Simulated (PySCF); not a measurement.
Gas-phase reaction: GeF4 + HF + 6 Cl ⇌ GeHCl + 5 ClF

Energies from PySCF, thermal terms from the rigid-rotor harmonic-oscillator model, ideal gas at 1 bar. † marks an energy on the PBE0/def2-TZVP geometry and frequencies; other levels use their own. CCSD(T) freezes the core. 6-31G* has spherical d functions here. Open shells (unrestricted): Cl (multiplicity 2, electronic degeneracy 6); the rest are closed-shell singlets. Spin-orbit splitting is ignored; it lowers the true energy and changes the entropy of Cl. B3LYP is the form with VWN-RPA correlation. Ge: all electrons, no relativistic terms. GeHCl: computed as isolated molecules; such fragments, hydroxides, amides, oligomers or adducts are transient or little studied in the gas. CCSD(T) isn't extrapolated to the basis-set limit; its ΔH°(298 K) is 717.1 kJ in def2-SVP and 597.7 kJ in def2-TZVPP. The harmonic model lacks anharmonicity and excited electronic states, which grow with temperature; levels with a mode under 35 cm⁻¹ are left out.

ΔH° and ΔS° at 298 K: B3LYP/6-31G* 499 kJ, -131 J/K; B3LYP/def2-TZVP† 479 kJ, -134 J/K; CCSD(T)/def2-SVP† 717 kJ, -134 J/K.

### Question
With the heat capacities included, give log10 K (1 bar) at 500, 600, 800, 1400, 1600 K from B3LYP/6-31G*, B3LYP/def2-TZVP†, CCSD(T)/def2-SVP†.

### Answer
```tsv
T (K)	B3LYP/6-31G*	B3LYP/def2-TZVP†	CCSD(T)/def2-SVP†
500	-59.2	-57.3	-82.1
600	-50.6	-49.1	-69.8
800	-40.0	-38.9	-54.4
1400	-26.6	-26.0	-34.9
1600	-24.4	-23.9	-31.7
```
